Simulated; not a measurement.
Complexes named by SMILES, class: pairs bound by 3 to 10 kcal/mol. Minima from B3LYP-D3(BJ)/def2-TZVP or GFN2-xTB; rigid monomers, counterpoise; PBE, r2SCAN and the hybrid carry no dispersion term, wB97M-V holds VV10.

Differences count from MP2/CBS(aug-cc-pV(D+d)Z, aug-cc-pV(T+d)Z) + ΔCCSD(T)/aug-cc-pV(D+d)Z; MP2/CBS(aug-cc-pVDZ, aug-cc-pVTZ) + ΔCCSD(T)/aug-cc-pVDZ; MP2/CBS(aug-cc-pVTZ, aug-cc-pVQZ) + ΔCCSD(T)/aug-cc-pVDZ, levels with limits of their own (frozen cores; CBS by X⁻³).

Computed with the unnamed code, PySCF.

The rows are a random draw from main-group cases up to Kr whose CCSD(T) is triple-zeta or extrapolated, small in T1 and free of flags.

The interaction energy (kcal/mol):

| system | comparison level |
|---|---|
| OB(O)O ··· O | -8.87 |
| [OH][GeH3] ··· N | -7.43 |
| BO ··· BO | -5.46 |
| O ··· [SiH3][SiH3] #0 | -3.08 |
| OB(O)F ··· F | -7.31 |
| N[SeH] ··· O | -5.12 |

Task: How does PBE/def2-TZVPPD fare on these: sign and size of its difference for each, and how do r2SCAN/def2-TZVPPD, B3LYP/def2-TZVPPD, wB97M-V/def2-TZVPPD, B3LYP/6-31G*, B3LYP/6-31G* (no counterpoise) compare on average?

Result: PBE less the value above: O ··· [SiH3][SiH3] #0 1.29; OB(O)O ··· O 0.70; BO ··· BO 0.47; [OH][GeH3] ··· N -0.33; N[SeH] ··· O 0.13; OB(O)F ··· F 0.01 kcal/mol. PBE lies above in 5 of 6; its largest difference is 1.29 kcal/mol (O ··· [SiH3][SiH3] #0), its smallest 0.01 kcal/mol (OB(O)F ··· F). Over these rows, PBE/def2-TZVPPD: mean signed 0.379, mean absolute 0.488, median absolute 0.400; r2SCAN/def2-TZVPPD: mean signed -0.151, mean absolute 0.169, median absolute 0.103; B3LYP/def2-TZVPPD: mean signed 1.031, mean absolute 1.031, median absolute 0.934; wB97M-V/def2-TZVPPD: mean signed -0.163, mean absolute 0.163, median absolute 0.102; B3LYP/6-31G*: mean signed 0.103, mean absolute 0.857, median absolute 0.734; B3LYP/6-31G* (no counterpoise): mean signed -2.066, mean absolute 2.066, median absolute 1.684 kcal/mol.

Row by row, each level less the value above:

```tsv
system	r2SCAN/def2-TZVPPD	B3LYP/def2-TZVPPD	wB97M-V/def2-TZVPPD	B3LYP/6-31G*	B3LYP/6-31G* (no counterpoise)
O ··· [SiH3][SiH3] #0	0.04	2.17	-0.43	2.00	-1.77
OB(O)O ··· O	-0.13	1.10	-0.24	-1.16	-3.54
BO ··· BO	0.01	0.96	-0.05	0.30	-1.25
[OH][GeH3] ··· N	-0.42	0.77	-0.07	-1.11	-3.14
N[SeH] ··· O	-0.07	0.91	-0.05	0.22	-1.60
OB(O)F ··· F	-0.34	0.28	-0.13	0.36	-1.10
```
